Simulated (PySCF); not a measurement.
Gas-phase reaction: WO2F2 + 4 F = WF6 + 2 O

Energies from PySCF, thermal terms from the rigid-rotor harmonic-oscillator model, ideal gas at 1 bar. † marks an energy on the PBE0/def2-TZVP geometry and frequencies; other levels use their own. MP2 freezes the core. Open shells (unrestricted): F (multiplicity 2), O (multiplicity 3); the rest are closed-shell singlets. Spin-orbit splitting is ignored; it lowers the true energy and changes the entropy of F, O. B3LYP is the form with VWN-RPA correlation. W: scalar-relativistic def2 core potential, no spin-orbit coupling. WO2F2: computed as isolated molecules; such fragments, hydroxides, amides, oligomers or adducts are transient or little studied in the gas. MP2 isn't extrapolated to the basis-set limit.

```
level               ΔH°(298 K), kJ
------------------  --------------
B3LYP/def2-TZVP†        (withheld)
BLYP/def2-TZVP†               -584
HF/def2-TZVP†           (withheld)
M06-2X/def2-TZVP†       (withheld)
MP2/def2-SVP†                 -519
PBE/def2-SVP                  -653
PBE/def2-TZVP†                -601
PBE0/def2-QZVP†               -580
PBE0/def2-TZVP                -572
ωB97M-V/def2-TZVP†            -599
ωB97X-V/def2-TZVP†      (withheld)
```

Problem. Fill in the missing entries.

Solution. 
- B3LYP/def2-TZVP†, ΔH°(298 K), kJ: -576
- HF/def2-TZVP†, ΔH°(298 K), kJ: -503
- M06-2X/def2-TZVP†, ΔH°(298 K), kJ: -568
- ωB97X-V/def2-TZVP†, ΔH°(298 K), kJ: -599
